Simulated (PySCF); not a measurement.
Gas-phase reaction: 2 GeHF₃ + GeH₄ = 3 GeH₂F₂

Energies from PySCF (xtb for GFN2), thermal terms from the rigid-rotor harmonic-oscillator model, ideal gas at 1 bar. † marks an energy on the PBE0/def2-TZVP geometry and frequencies; other levels use their own. MP2 freezes the core. All species are closed-shell singlets. Ge: all electrons, no relativistic terms. GeHF₃, GeH₂F₂: computed as isolated molecules; such fragments, hydroxides, amides, oligomers or adducts are transient or little studied in the gas. MP2 isn't extrapolated to the basis-set limit.

```csv
level,"ΔH°(298 K), kJ"
GFN2-xTB,…
HF/def2-TZVP†,…
M06-2X/def2-TZVP†,13
MP2/def2-SVP†,25
PBE0/def2-QZVP†,…
PBE0/def2-SVP†,17
```

Problem. What belongs in the gaps?

Solution. 
- GFN2-xTB, ΔH°(298 K), kJ: -74
- HF/def2-TZVP†, ΔH°(298 K), kJ: 14
- PBE0/def2-QZVP†, ΔH°(298 K), kJ: 16
